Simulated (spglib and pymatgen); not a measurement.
Space group P-1 (No. 2); a = 6.920 Å, b = 6.987 Å, c = 17.292 Å, α = 79.38°, β = 79.29°, γ = 87.56°

```
atom  site  symmetry       x       y       z
----  ----  --------  ------  ------  ------
K       2i         1  0.2526  0.2514  0.4959
Nb      2i         1  0.3236  0.8219  0.3409
Nb      2i         1  0.8276  0.3262  0.0891
Cl      2i         1  0.7479  0.2234  0.5092
Cl      2i         1  0.5813  0.0264  0.3485
Cl      2i         1  0.5403  0.5490  0.3566
Cl      2i         1  0.3861  0.8586  0.2042
Cl      2i         1  0.0577  0.6034  0.3576
Cl      2i         1  0.1019  0.0878  0.3418
Cl      2i         1  0.8986  0.0217  0.1511
Cl      2i         1  0.5172  0.3776  0.1537
Cl      2i         1  0.2815  0.7856  0.0139
Cl      2i         1  0.0252  0.5196  0.8287
Cl      2i         1  0.8271  0.6653  0.0004
```

Question: With the formal charges K +1, Nb +5, Cl -1, give the electrostatic site potentials and the Ewald energy per formula unit.

Answer: Ewald energy -239.90 eV per KNb2Cl11 (-23146 kJ/mol). Potentials: K (2i) -7.39 V, Nb (2i at 0.324, 0.822, 0.341) -35.28 V, Nb (2i at 0.828, 0.326, 0.089) -34.42 V, Cl (2i at 0.748, 0.223, 0.509) 11.15 V, Cl (2i at 0.581, 0.026, 0.349) 11.27 V, Cl (2i at 0.540, 0.549, 0.357) 10.81 V, Cl (2i at 0.386, 0.859, 0.204) 10.56 V, Cl (2i at 0.058, 0.603, 0.358) 10.58 V, Cl (2i at 0.102, 0.088, 0.342) 10.68 V, Cl (2i at 0.899, 0.022, 0.151) 11.27 V, Cl (2i at 0.517, 0.378, 0.154) 11.38 V, Cl (2i at 0.281, 0.786, 0.014) 10.93 V, Cl (2i at 0.025, 0.520, 0.829) 10.32 V, Cl (2i at 0.827, 0.665, 0.000) 14.97 V (zero of potential: the cell average). This is the point-charge term alone, without repulsion, polarisation or covalency.

The structure is the DFT-relaxed one (GGA, GGA+U or r2SCAN) of Materials Project entry mp-1192824. By spglib and pymatgen, symprec 0.01 Å.
